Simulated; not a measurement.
# Worked example: self-consistent single point of SrTiO3 (P1, 5 atoms in the cell) in the unnamed code

Method of the run: HSE06, default PAW files made with PBE (plane waves; the unnamed code).

This input was run:

Input for the unnamed code:
```yaml
crystal:
  lattice:
    - [3.91270000, 0.00000000, 0.00000000]
    - [0.00000000, 3.91270000, 0.00000000]
    - [0.00000000, 0.00000000, 3.91270000]
  atoms:
    - { symbol: Sr, position_ang: [-0.00448395, 0.00408486, 0.00133423] }
    - { symbol: Ti, position_ang: [1.96343199, 1.95655737, 1.96554093] }
    - { symbol: O, position_ang: [1.93776076, 0.00843187, 1.97345632] }
    - { symbol: O, position_ang: [-0.01117858, 1.91757514, 1.99137258] }
    - { symbol: O, position_ang: [1.98351588, 1.98240076, -0.06265407] }
basis:
  ecutwfc: 420.0
kpoints:
  mp_grid: { grid: [4, 4, 4] }
hamiltonian:
  xc: hse06
  pseudopotentials: { kind: paw }
scf:
  occupations: { method: fixed }
output:
  forces: true
  eigenvalues: true
  stress: true
```

Output (repeated stretches shortened):

```
WARN output.stress: scf.convergence.dr2_threshold = 1e-7 eV (the SCF's general default) is looser than the 5e-10 eV advised for a printed stress (1e-10 eV for …
WARN output.stress: scf.exx.energy_threshold = 1e-6 eV is looser than the 5e-8 eV advised for a stress under a hybrid functional (1e-8 eV for each atom of the …
WARN dft: RAYON_NUM_THREADS=1 ignored (pool sized by the plan → 1); use --threads N
Pseudopotentials: kind: paw
Pseudopotential: Sr, paw, valence charge 10
Pseudopotential: Ti, paw, valence charge 12
Pseudopotential: O, paw, valence charge 6
davidson cushion auto → on  (no smearing: the cushion is to keep the highest requested band from converging to the state above it …
Crystal: 5 atoms, lattice volume = 59.900 Å³
Basis set: ecut = 420 eV, 1189 PW (Γ), exchange–correlation on 54×54×54 points (8 copies of the dense FFT grid, shifted against one another)
Bands: 25, of which v1, the nominal top of the filled ones, is band 20 counted from 1 (19 counted from 0)
Symmetry: 1 space group operations
Space group: P1 (ITA 1), of the structure as read, at distance tolerance 3.9e-5 Å
k-points: 36 of 64 (time reversal used)
PAW frozen core: Sr, regenerated for the run's functional, and the local potential with it
PAW frozen core: Ti, regenerated for the run's functional, and the local potential with it
PAW frozen core: O, regenerated for the run's functional, and the local potential with it
Initial density: superposition of atomic densities (neutral atoms: chi_scale 0, normalization atom), corrected by the library's trained network
Initial wavefunctions: pseudopotential atomic-orbital guess
Eigensolver: davidson
Functional: x = pbe(κ = 0.804, μ = 0.2195149727645171), c = pbe(β = 0.06672455060314922), warm-up for x = pbe(κ = 0.804, μ = 0.2195149727645171) + 0.25 (exact − pbe) at short range (hse, ω = 0.20786987370883472 Å⁻¹), c = pbe(β = [...]
   [... inner SCF lines left out ...]
SCF 1 stopped early in 2 iterations: F = -7754.415297 eV  dr2 = 1.13e-4
Functional: x = pbe(κ = 0.804, μ = 0.2195149727645171) + 0.25 (exact − pbe) at short range (hse, ω = 0.20786987370883472 Å⁻¹), c = pbe(β = 0.06672455060314922); HSE06 as pw.x's `hse` composes it (authors' and Libxc's form: `xc: wpbeh`)
Exchange kernel: α = 0.2500, screened, ω = 0.2079 Å⁻¹, Wigner–Seitz truncation, v(0) = 1032.6738 eV·Å³, q-mesh 4×4×4, nearest image of the exchange supercell L = 15.65 Å, pair-density grid 20×20×20, without the augmentation charges, whose exchange [...]
SCF 2 stopped early in 8 iterations: F = -7756.132113 eV  dr2 = 1.21e-6
hybrid outer 1: dexx = +2.929e-2 eV, tail = 8.97e-5 eV
Exchange kernel: α = 0.2500, screened, ω = 0.2079 Å⁻¹, Wigner–Seitz truncation, v(0) = 1032.6738 eV·Å³, q-mesh 4×4×4, nearest image of the exchange supercell L = 15.65 Å, pair-density grid 20×20×20, without the augmentation charges, whose exchange [...]
SCF 3 converged in 5 iterations: F = -7756.131230 eV  dr2 = 4.08e-9
hybrid outer 2: dexx = +2.432e-6 eV, tail = 6.33e-8 eV, Δε = 3.94e-3 eV (about 1.10e-4 eV left of the loop's levels), ΔF = 4.03e-3 eV/Å (tail 8.46e-4)
hybrid SCF converged: 2 outer / 13 inner (+2 warm-up), last move |dexx| = 2.43e-6 eV, tail = 6.33e-8 eV
Stability not checked (fock_operator)
Free energy (F): -7756.131230 eV
Frozen-core exchange: fock
Harris-Foulkes:  -7756.131230 eV  (|F-HF|=3.57e-9)
Internal energy: -7756.131230 eV  (E = F + TS)
E sigma→0 (E₀):  -7756.131230 eV
Fermi energy:    8.908225 eV
--- Per-component energies (eV) ---
  E_band       = -294.376899
  E_kinetic    = 1050.038447
  E_local      = -2383.501161  (includes V_loc(G=0)·N_el)
  E_nonlocal   = 340.843647
  E_hartree    = 831.953596
  E_xc         = -398.266488
  E_vxc        = -456.171301  (∫ρ·V_xc dr)
  E_exx        = -121.737538  (= α·E_x^exact, valence–valence)
  E_paw        = -4191.297082  (= ΣΔE_a)
  E_vpaw       = -266.027506  (= ΣTr[D̂ρ^β])
  E_aug_tail   = 0.007493  (compensation charges beyond the density's cutoff)
  E_ewald      = -2883.548209
  E_core_change = -0.623933  (= ΣΔE_core)
  E_smearing   = -0.000000  (= −TS)
  E_closure    = 0.000000  (closes the sum)
  Σ components = -7756.131230   (vs F -7756.131230, Δ=0.00e0)
--- Forces (eV/Å), atoms counted from 1 ---
  atom   1  Sr     0.02038617     0.00233043    -0.08120805
  atom   2  Ti     0.02229689    -0.01940913     0.20414109
  atom   3  O     -0.00293542    -0.14911771    -0.47187994
  atom   4  O      0.12868669     0.19850011    -0.53815321
  atom   5  O     -0.16838142    -0.03225435     0.88695463
  max |Σ_I F_I| component: 1.45e-4 eV/Å
--- Stress (GPa, compression-positive) ---
       -2.119826      -0.016623      -0.132691
       -0.016623      -2.205429      -0.004505
       -0.132691      -0.004505      -1.623934
  P = ⅓ Tr σ = -1.9831 GPa (-19.831 kbar)
  The stress holds the Pulay correction. Without it, at fixed plane waves, as pw.x and ABINIT print it: P = -2.4232 GPa
--- Band table (eV; the first three rows and the last of 36) ---
  k-point 0: bands = ["-51.8503", "-26.4783", "-26.4576", "-26.4563", "-25.6905", "-10.1873", "-9.1537", "-9.1300", "-6.4406", "-6.4397", "-6.4368", "5.7405", "5.7502", "5.7609", "7.6045", "7.6148", "7.6466", "8.4674", "8.4888", "8.5187", "12.2540", [...]
  k-point 1: bands = ["-51.8497", "-26.5217", "-26.4552", "-26.4539", "-25.6692", "-10.1898", "-9.1106", "-9.0589", "-6.4128", "-6.4117", "-6.1648", "4.9813", "5.7263", "5.7375", "6.9456", "6.9725", "7.1314", "7.2500", "8.2504", "8.2712", "12.3415", [...]
  k-point 2: bands = ["-51.8491", "-26.5638", "-26.4528", "-26.4515", "-25.6490", "-10.2881", "-9.0892", "-8.8074", "-6.3842", "-6.3825", "-5.9285", "4.1197", "5.7574", "5.7754", "6.2454", "6.3827", "6.3984", "6.8745", "8.1024", "8.1188", "12.4351", [...]
  k-point 35: bands = ["-51.8467", "-26.5393", "-26.5185", "-26.5173", "-25.6246", "-8.7802", "-8.7492", "-8.7425", "-6.7255", "-6.7229", "-6.7165", "3.7608", "4.3067", "4.3441", "4.8699", "4.8731", "4.9052", "8.8827", "8.8907", "8.9082", "15.1274", [...]
```

The run converged, with 15 iterations in all over 3 SCF loops.

The starting cell comes from a database of computed structures (which also holds hypothetical and non-ambient phases and stackings), without a prior relaxation at this level. Its atoms were displaced at random from the sites of space group no. 221. The unnamed code's pressure includes its estimate of the finite-basis (Pulay) stress.

Cost on one core of a shared machine: roughly 2 min.
